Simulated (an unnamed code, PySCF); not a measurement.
Stretching the C2–H5 bond in CHF3 (SMILES FC(F)F) (multiplicity 1 held, fragments rigid). Energies count from the point at 1.090 Å.
Geometry at that point (charge 0, multiplicity 1):
```xyz
5

F      1.1139    -0.5853    -0.1025
C      0.0064     0.0274     0.3383
F     -1.0586    -0.6859    -0.0532
F     -0.0626     1.2401    -0.2281
H      0.0270     0.1155     1.4248
```

U- levels take the lowest unrestricted solution at each point, which mixes spins at long bonds. Levels need not reach the same state.

Frozen-core correlation. Rows in 3-21G carry no dispersion term and start afresh at each structure.

Codes used: the unnamed code with Gaussian orbitals; PySCF for 3-21G rows.

Estimate the energy at R = 3.489 Å that R-HF/3-21G returns for this input.

9.20 eV

Predict the energy at R = 3.489 Å from U-PBE/cc-pVTZ.

4.66 eV

What is the computed energy at R = 3.489 Å (U-CCSD(T)/cc-pVTZ)?

4.96 eV

Doubts at one or more of the structures used: a restricted determinant that unrestricted orbitals would lower (R-HF/3-21G); a spin-contaminated determinant (U-PBE/cc-pVTZ, U-CCSD(T)/cc-pVTZ).
